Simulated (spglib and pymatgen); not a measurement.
**Sr₂FeO₃ structure problem**

An unreduced description of a crystal follows.

```
Sr2FeO3
1.0
    0.00000     0.00000    12.88202
   -1.77952     1.95832     6.44101
   -1.77952    -1.95832     6.44101
Fe O Sr
1 3 2
Direct
  0.53739   0.05734   0.03757
  0.69358   0.05734   0.03757
  0.38120   0.05734   0.03757
  0.53739   0.55734   0.53757
  0.18600   0.05734   0.03757
  0.88878   0.05734   0.03757
```

Problem. Determine the space group and list the independent atoms.

Solution. Orthorhombic, point group mmm, Pearson symbol oI12; the primitive cell holds 6 atoms. Sites, in one of the equivalent choices of origin:

Space group Immm (No. 71); a = 3.5591 Å, b = 3.9167 Å, c = 12.8820 Å, α = 90.00°, β = 90.00°, γ = 90.00°

| atom | site | symmetry | x | y | z |
|---|---|---|---|---|---|
| Sr | 4i | mm2 | 0.0000 | 0.0000 | 0.3514 |
| Fe | 2a | mmm | 0.0000 | 0.0000 | 0.0000 |
| O | 2d | mmm | 0.0000 | 0.5000 | 0.0000 |
| O | 4i | mm2 | 0.0000 | 0.0000 | 0.1562 |

Structure: Materials Project mp-1071505, relaxed with DFT. (spglib and pymatgen; tolerance 0.01 Å.)
